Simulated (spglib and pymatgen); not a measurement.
## Tl$_{2}$O in C2/m

Space group C2/m (No. 12); a = 6.132 Å, b = 3.546 Å, c = 13.300 Å, α = γ = 90.00°, β = 98.87°

| atom | site | symmetry | x | y | z |
|---|---|---|---|---|---|
| Tl | 4i | m | 0.1259 | 0.0000 | 0.3641 |
| Tl | 4i | m | 0.2161 | 0.5000 | 0.1343 |
| O | 4i | m | 0.4216 | 0.0000 | 0.2493 |

Question: What layers does a cut along (011) meet, and what is the surface unit cell?

Answer: Surface mesh 6.132 Å × 13.765 Å, angle 98.6°, area 83.46 Å². The stacking repeats (up to a lateral shift) every 1.712 Å. Layers (atoms within 0.1 Å grouped), per mesh:

```
layer  height (Å)  atoms  formal charge  gap to next (Å)
-----  ----------  -----  -------------  ---------------
1            0.00    Tl2             +2             0.39
2            0.40     O2             -4             0.39
3            0.79    Tl2             +2             0.93
```

With formal charges Tl +1, O -2: the layers are charged, but a repeat unit that starts at layer 1 has no dipole, Tasker type II (non-polar for that cut).

Structure: Materials Project mp-551470, relaxed with DFT. Worked out with spglib and pymatgen to 0.01 Å.
